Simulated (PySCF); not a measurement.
Gas-phase reaction: 2 (CH₃)₂SiH₂ + C₄H₆ (butadiene) ⇌ 2 (CH₃)₂Si + C₄H₁₀ (isobutane)

Computed with PySCF and rigid-rotor harmonic-oscillator thermochemistry at 1 bar. † marks an energy on the PBE0/def2-TZVP geometry and frequencies; other levels use their own. MP2 and CCSD(T) freeze the core. 6-31G* has spherical d functions here. All species are closed-shell singlets. B3LYP is the form with VWN-RPA correlation. No R ln 2 is added for the mirror-image form of (CH₃)₂Si. (CH₃)₂Si: computed as isolated molecules; such fragments, hydroxides, amides, oligomers or adducts are transient or little studied in the gas. MP2 isn't extrapolated to the basis-set limit; its ΔH°(298 K) is 213.8 kJ in def2-SVP and 228.4 kJ in def2-TZVPP. CCSD(T) isn't extrapolated to the basis-set limit. The harmonic model lacks anharmonicity and excited electronic states, which grow with temperature; levels with a mode under 35 cm⁻¹ are left out. Internal rotation in (CH₃)₂SiH₂, C₄H₆ (butadiene), (CH₃)₂Si, C₄H₁₀ (isobutane) is treated as a harmonic vibration of one conformer, which makes the entropy rough.

```tsv
level	ΔE electronic, kJ	ΔH°(298 K), kJ	ΔS°(298 K), J/K	ΔG°(2500 K), kJ
B3LYP/6-31G*	180	204	20	177
B3LYP/def2-TZVP†	213	236	16	218
BLYP/def2-TZVP†	215	238	16	219
CCSD(T)/def2-SVP†	178	202	16	183
HF/def2-TZVP†	235	258	16	239
MP2/def2-SVP†	191	214	16	195
PBE/def2-TZVP†	193	216	16	198
PBE0/def2-TZVP	194	217	16	198
```
ΔH° is lowest at CCSD(T)/def2-SVP† and highest at HF/def2-TZVP†. No reference value is set beside these.
